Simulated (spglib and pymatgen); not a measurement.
## BiSCl in Pnma

Space group Pnma (No. 62); a = 7.828 Å, b = 3.995 Å, c = 10.395 Å, α = 90.00°, β = 90.00°, γ = 90.00°

| atom | site | symmetry | x | y | z |
|---|---|---|---|---|---|
| Bi | 4c | .m. | 0.1293 | 0.2500 | 0.1323 |
| S | 4c | .m. | 0.3185 | 0.2500 | 0.4587 |
| Cl | 4c | .m. | 0.0281 | 0.2500 | 0.7036 |

Do the factor-group analysis of the Γ-point phonons.

Point group mmm, 12 atoms in the primitive cell, 36 modes. Γ = 6Ag + 3B1g + 6B2g + 3B3g + 3Au + 6B1u + 3B2u + 6B3u. Acoustic: B1u + B2u + B3u. IR active: 5B1u + 2B2u + 5B3u. Raman active: 6Ag + 3B1g + 6B2g + 3B3g. Silent: 3Au. (Labels as in phonopy's character tables, standard setting.)

Structure: Materials Project mp-23318, relaxed with DFT. Analysis: spglib and pymatgen, 0.01 Å.
